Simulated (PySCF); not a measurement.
Gas-phase reaction: 2 GeH2 + 2 GeF3 → 3 GeF2 + GeH4

Computed with PySCF and rigid-rotor harmonic-oscillator thermochemistry at 1 bar. † marks an energy on the PBE0/def2-TZVP geometry and frequencies; other levels use their own. 6-31G* has spherical d functions here. Open shells (unrestricted): GeF3 (multiplicity 2); the rest are closed-shell singlets. B3LYP is the form with VWN-RPA correlation. Ge: all electrons, no relativistic terms. GeH2, GeF3: computed as isolated molecules; such fragments, hydroxides, amides, oligomers or adducts are transient or little studied in the gas.

PBE0/def2-SVP† gives ΔH°(298 K) = -492 kJ.

Task: What do B3LYP/def2-TZVP†, PBE/def2-SVP, HF/6-31G* give?

Result: B3LYP/def2-TZVP†: -518 kJ; PBE/def2-SVP: -506 kJ; HF/6-31G*: -397 kJ. For scale, ΔH°(298 K) is -492 kJ at this level, -516 kJ at ωB97M-V/def2-TZVP†, and runs from -686 to -394 kJ over the 20 levels computed.
